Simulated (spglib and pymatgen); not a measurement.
Space group Pm-3m (No. 221); a = b = c = 3.3340 Å, α = β = γ = 90.00°

| atom | site | symmetry | x | y | z |
|---|---|---|---|---|---|
| Sc | 1a | m-3m | 0.0000 | 0.0000 | 0.0000 |
| Zn | 1b | m-3m | 0.5000 | 0.5000 | 0.5000 |

Problem. Do the factor-group analysis of the Γ-point phonons.

Solution. Point group m-3m, 2 atoms in the primitive cell, 6 modes. Γ = 2T1u. Acoustic: T1u. IR active: T1u. Raman active: none. Silent: none. (Labels as in phonopy's character tables, standard setting.)

The structure is the DFT-relaxed one (GGA, GGA+U or r2SCAN) of Materials Project entry mp-11566. (spglib and pymatgen; tolerance 0.01 Å.)
